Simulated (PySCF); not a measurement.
Gas-phase reaction: Cl₂ + 2 CCl ⇌ 2 CCl₂

Energies from PySCF, thermal terms from the rigid-rotor harmonic-oscillator model, ideal gas at 1 bar. The comparison is the NASA 1993 polynomial table, which mixes measured and estimated data. After a fit of one offset per element over all species, the range-separated, M06-2X, PBE0/def2-QZVP and CCSD(T)/def2-TZVPP enthalpies, where run, lie to one side of the table for CCl (-67 kJ/mol): a fault of the table's entry, another state or a shared error of the levels is possible; this was not checked at source. † marks an energy on the PBE0/def2-TZVP geometry and frequencies; other levels use their own. 6-31G* has spherical d functions here. Open shells (unrestricted): CCl (multiplicity 2); the rest are closed-shell singlets. Spin-orbit splitting is ignored; it lowers the true energy and changes the entropy of CCl. B3LYP is the form with VWN-RPA correlation. For this reaction the table lies outside the span of B3LYP, CCSD(T), M06-2X, MP2, PBE0, r2SCAN, ωB97M-V, ωB97X-V in their largest bases here; which side is off was not settled. The table's entry may be an old estimate for CCl, CCl₂ (not checked at source).

HF/def2-TZVP† gives ΔH°(298 K) = -251.1 kJ.

What does B3LYP/6-31G* give, and where does the table lie?

B3LYP/6-31G*: -401.6 kJ. Table: -527.2 kJ.
